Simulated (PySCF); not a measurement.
Isomers of C5H4. Isolated molecules, 0 K electronic values unless said otherwise. Strings in code marks are SMILES.

Calculation: PBE-D3(BJ)/def2-TZVP // PBE0-D3(BJ)/def2-TZVP (PySCF 2.14.0). All candidates: neutral, multiplicity 1. 

The LUMO is -0.42 eV and the HOMO is -6.57 eV. The HOMO–LUMO gap is 6.15 eV.

Question: Identify which member has these values.
A. `C#CCC#C`
B. `C#CC#CC`
C. `C=C=C=C=C`
D. `C#CC1=CC1`

Answer: A, `C#CCC#C`. The others give `C=C=C=C=C`: -2.23 eV, -5.98 eV, 3.75 eV; `C#CC1=CC1`: -2.07 eV, -5.94 eV, 3.87 eV; `C#CC#CC`: -1.35 eV, -6.07 eV, 4.72 eV
